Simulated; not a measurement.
Trial structure: HfF2(CH3)2, start shape: square planar, trans C/F, C/F.

```xyz
11

Hf     0.7958     0.7958     0.0000
F      3.0983     0.7958     0.0000
F      0.7958     3.0983     0.0000
C     -1.6953     0.7958     0.0000
H     -2.0592     0.7958    -1.0275
H     -2.0592    -0.0941     0.5137
H     -2.0592     1.6856     0.5137
C      0.7958    -1.6953     0.0000
H      0.7958    -2.0592     1.0275
H     -0.0941    -2.0592    -0.5137
H      1.6856    -2.0592    -0.5137
```
Charge 0, spin multiplicity 1.

Where does a relaxation with PBE0/def2-TZVP with def2 ECPs, restricted take it?

After 19 energy evaluations the energy has fallen by 5.33 eV and the intended bonds are there, in a shape that is tetrahedral. The end point (C2): minimum.

Final geometry:
```xyz
11

Hf     0.6541     0.6541     0.0000
F      1.6490     1.1013     1.5622
F      1.1013     1.6490    -1.5622
C     -1.4991     0.9145     0.4260
H     -2.1071     0.7334    -0.4683
H     -1.8288     0.2051     1.1952
H     -1.7425     1.9202     0.7872
C      0.9145    -1.4991    -0.4260
H      0.7334    -2.1071     0.4683
H      0.2051    -1.8288    -1.1952
H      1.9202    -1.7425    -0.7872
```

Spin–orbit coupling is left out, which matters for heavy atoms. Bonds are judged by distance (1.2 times the sum of covalent radii, 1.32 for bridging hydrogen, 1.5 where pieces are held stiffly; atoms across a flat four-ring of two O, N, S or halogen bridges, and doubly bridged s-block atoms, are not joined).
